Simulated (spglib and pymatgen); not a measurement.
Space group Pnma (No. 62); a = 8.8592 Å, b = 5.4869 Å, c = 17.7300 Å, α = β = γ = 90.00°

```csv
atom,site,symmetry,x,y,z
Ce,4c,.m.,0.2231,0.7500,0.0297
Ce,4c,.m.,0.1551,0.7500,0.2997
Sb,4c,.m.,0.4865,0.2500,0.3288
S,8d,1,0.1554,0.0593,0.6733
S,4c,.m.,0.0202,0.2500,0.8448
S,4c,.m.,0.0748,0.2500,0.0411
S,4c,.m.,0.2128,0.2500,0.3576
Br,4c,.m.,0.0963,0.7500,0.4721
```

Problem. How many optical modes are there at Γ, of which symmetry, and which show in IR and Raman spectra?

Solution. Point group mmm, 36 atoms in the primitive cell, 108 modes. Γ = 17Ag + 10B1g + 17B2g + 10B3g + 10Au + 17B1u + 10B2u + 17B3u. Acoustic: B1u + B2u + B3u. IR active: 16B1u + 9B2u + 16B3u. Raman active: 17Ag + 10B1g + 17B2g + 10B3g. Silent: 10Au. (Labels as in phonopy's character tables, standard setting.)

Structure: Materials Project mp-629511, relaxed with DFT. By spglib and pymatgen, symprec 0.01 Å.
